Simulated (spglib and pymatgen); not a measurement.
```cif
data_EuNi5
_chemical_formula_sum 'Eu1 Ni5'
_space_group_name_H-M_alt 'P6/mmm'
_space_group_IT_number 191
_space_group_name_Hall '-P 6 2'
_cell_length_a 4.93731
_cell_length_b 4.93731
_cell_length_c 3.89552
_cell_angle_alpha 90.000
_cell_angle_beta 90.000
_cell_angle_gamma 120.000
loop_
_atom_site_label
_atom_site_type_symbol
_atom_site_symmetry_multiplicity
_atom_site_Wyckoff_symbol
_atom_site_fract_x
_atom_site_fract_y
_atom_site_fract_z
_atom_site_occupancy
Eu1 Eu 1 a 0.00000 0.00000 0.00000 1
Ni1 Ni 3 g 0.50000 0.50000 0.50000 1
Ni2 Ni 2 c 0.33333 0.66667 0.00000 1
```

Question: Describe the stacking of atomic layers parallel to (100) and the surface mesh of an ideal cut.

Answer: Surface mesh 3.896 Å × 4.937 Å, angle 90.0°, area 19.23 Å². The stacking repeats (up to a lateral shift) every 4.276 Å. Layers (atoms within 0.1 Å grouped), per mesh:

```
layer  height (Å)  atoms  gap to next (Å)
-----  ----------  -----  ---------------
1            0.00     Ni             0.71
2            0.71    Ni2             0.71
3            1.43     Ni             1.43
4            2.85  Eu Ni             1.43
```

Coordinates from mp-22311 of the Materials Project (computed, not measured). (spglib and pymatgen; tolerance 0.01 Å.)
